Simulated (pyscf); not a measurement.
Thermochemistry of product channels of `[AlH]` [singlet] + `[FH]` on the singlet surface, in kcal/mol, from ωB97M-D3(BJ)/def2-TZVP energies (ideal gas, 1 atm, RRHO with modes under 100 cm⁻¹ raised to 100, one conformer, R ln 2 for rigid chiral ones). Structures and frequencies: ωB97X-D3(BJ)/def2-SVP in PySCF.

```csv
products,ΔE,ΔH(298 K),ΔG(298 K),ΔG(900 K)
`[F][Al]` [singlet] + `[H][H]`,-58.8,-59.6,-58.5,-56.5
`[F][AlH2]`,-71.9,-71.9,-63.3,-45.6
```

These are energies of the channels, which say nothing of barriers.
